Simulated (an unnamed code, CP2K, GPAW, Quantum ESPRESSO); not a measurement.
## One structure in several programs: Hf2Al3Au (P1, 6 atoms in the cell)

Self-consistent single point, at a second geometry (lattice scaled by 0.98). First geometry:

```yaml
crystal:
  lattice:
    - [2.64712, 1.52832, 4.24390]
    - [-2.64712, 1.52832, 4.24390]
    - [0.00000, -3.05663, 4.24390]
  atoms:
    - { symbol: Hf, position: [0.36168, 0.37738, 0.38965] }
    - { symbol: Hf, position: [0.62696, 0.60309, 0.61763] }
    - { symbol: Al, position: [0.50284, 0.00654, 0.00027] }
    - { symbol: Al, position: [0.01356, 0.50466, 0.99088] }
    - { symbol: Al, position: [0.99468, 0.01992, 0.48797] }
    - { symbol: Au, position: [0.00030, 0.98841, 0.01359] }
```

Shared settings, as the unnamed code writes them: kpoints.mp_grid.grid = 4 4 4; scf.occupations.method = fermi_dirac; scf.occupations.width = 0.0073 Ry. Potentials and cutoffs stand in the table.

```json
[
 {"code": "Quantum ESPRESSO", "model": "LDA (PZ), GBRV 1.5 ultrasoft (LDA) pseudopotentials", "ΔF from the first geometry (meV/atom)": "1.9", "pressure (GPa)": "4.61", "largest force (eV/Å)": "1.107", "cutoff": "40 Ry"},
 {"code": "CP2K", "model": "LDA (Pade form), GPW, DZVP-MOLOPT-SR-GTH basis, GTH-PADE potentials (GTH_POTENTIALS)", "ΔF from the first geometry (meV/atom)": "-51.4", "pressure (GPa)": "-3.98", "largest force (eV/Å)": "0.861", "cutoff": "grid 500 Ry"},
 {"code": "unnamed code", "model": "LDA (PW92), PAW files made with PBE", "ΔF from the first geometry (meV/atom)": "1.3", "pressure (GPa)": "4.83", "largest force (eV/Å)": "1.079", "cutoff": "default"},
 {"code": "GPAW", "model": "LDA (Perdew-Wang 92), GPAW PAW datasets LDA (gpaw-data 1.0.1)", "ΔF from the first geometry (meV/atom)": "5.6", "pressure (GPa)": "5.67", "largest force (eV/Å)": "1.096", "cutoff": "550 eV"}
]
```

Size of the force on each atom (eV/Å): Sizes of forces hide their directions.

| code | Hf1 | Hf2 | Al3 | Al4 | Al5 | Au6 |
|---|---|---|---|---|---|---|
| Quantum ESPRESSO | 0.651 | 1.107 | 0.476 | 0.607 | 0.851 | 0.555 |
| CP2K | 0.592 | 0.861 | 0.404 | 0.552 | 0.775 | 0.455 |
| unnamed code | 0.643 | 1.079 | 0.469 | 0.599 | 0.846 | 0.556 |
| GPAW | 0.653 | 1.096 | 0.477 | 0.612 | 0.858 | 0.568 |

On the unnamed code's run: spin-orbit coupling is off.

The spread over the programs that give each value: ΔF from the first geometry within 57.0 meV/atom; pressure within 9.65 GPa; largest force within 0.246 eV/Å.

CP2K uses small atom-centred bases, whose incompleteness enters pressures, forces and empty levels differently from a plane-wave cutoff. The unnamed code's pressure is given at a fixed set of plane waves, as the other plane-wave codes print theirs; with its correction for the finite basis it is 4.87 GPa. The same LDA comes in different parametrisations, which differ slightly. In the pressure, CP2K (by 8.81) lies more than 1 GPa from the median of the plane-wave programs. In the force vectors, CP2K (by 0.260) lies more than 0.08 eV/Å from the median of the plane-wave programs.

The starting cell comes from a database of computed structures (which also holds hypothetical and non-ambient phases and stackings), without a prior relaxation at this level. Its atoms were displaced at random from the sites of space group no. 166. For this run, on top of that: lattice scaled by 0.98.

Left out of this page: Elk (not drawn, or without a comparable value).

Keys are those of the unnamed code.
